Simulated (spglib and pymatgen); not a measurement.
Space group I4/mmm (No. 139); a = 4.0086 Å, b = 4.0086 Å, c = 9.4943 Å, α = 90.00°, β = 90.00°, γ = 90.00°

```json
[
 {"atom": "Ce", "site": "2a", "symmetry": "4/mmm", "x": "0.0000", "y": "0.0000", "z": "0.0000"},
 {"atom": "Co", "site": "4d", "symmetry": "-4m2", "x": "0.0000", "y": "0.5000", "z": "0.2500"},
 {"atom": "Si", "site": "4e", "symmetry": "4mm", "x": "0.0000", "y": "0.0000", "z": "0.3649"}
]
```

Q: List all atoms of the conventional cell.

A: 10 atoms, in fractional coordinates:

| atom | x | y | z |
|---|---|---|---|
| Ce | 0.0000 | 0.0000 | 0.0000 |
| Ce | 0.5000 | 0.5000 | 0.5000 |
| Co | 0.0000 | 0.5000 | 0.2500 |
| Co | 0.0000 | 0.5000 | 0.7500 |
| Co | 0.5000 | 0.0000 | 0.2500 |
| Co | 0.5000 | 0.0000 | 0.7500 |
| Si | 0.0000 | 0.0000 | 0.3649 |
| Si | 0.0000 | 0.0000 | 0.6351 |
| Si | 0.5000 | 0.5000 | 0.1351 |
| Si | 0.5000 | 0.5000 | 0.8649 |

The structure is the DFT-relaxed one (GGA, GGA+U or r2SCAN) of Materials Project entry mp-3437. Worked out with spglib and pymatgen to 0.01 Å.
